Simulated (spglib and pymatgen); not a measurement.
# Dy2Ge5Ir3: a form to analyse

Data:

```xyz
20
Lattice="-5.1391 5.9138 3.0161 5.1391 -5.9138 3.0161 5.1391 5.9138 -3.0161" Properties=species:S:1:pos:R:3 pbc="T T T"
Dy     2.3274     7.5040     0.0000
Dy     2.8117    -1.5902     3.0161
Dy     2.3274     4.3236     3.0161
Dy     2.8117     1.5902     0.0000
Ge     0.0000     5.9138     1.5081
Ge     5.1391     0.0000     1.5081
Ge     0.0000     2.6432     4.5242
Ge     5.1391     3.2706    -1.5081
Ge     5.1391     3.2706     1.5081
Ge     0.0000     2.6432     1.5081
Ge    -3.4726     4.7527     3.0161
Ge     8.6116     1.1611     0.0000
Ge     1.6665     1.1611     3.0161
Ge     3.4726     4.7527     0.0000
Ir     0.0000     0.0000     4.5242
Ir     0.0000     0.0000     1.5081
Ir    -1.1417     4.2336     3.0161
Ir     6.2808     1.6802     0.0000
Ir     3.9974     1.6802     3.0161
Ir     1.1417     4.2336     0.0000
```

Q: Reduce this cell to its standard setting and name the space group.

A: Orthorhombic, point group mmm, Pearson symbol oI40; the primitive cell holds 20 atoms. Sites, in one of the equivalent choices of origin:

Space group Ibam (No. 72); a = 10.2781 Å, b = 11.8276 Å, c = 6.0322 Å, α = β = γ = 90.00°

```csv
atom,site,symmetry,x,y,z
Dy,8j,..m,0.2736,0.1344,0.0000
Ge,4b,222,0.0000,0.5000,0.2500
Ge,8g,.2.,0.0000,0.2235,0.2500
Ge,8j,..m,0.3379,0.4018,0.0000
Ir,4a,222,0.0000,0.0000,0.2500
Ir,8j,..m,0.1111,0.3579,0.0000
```

Structure: Materials Project mp-1190128, relaxed with DFT. By spglib and pymatgen, symprec 0.01 Å.
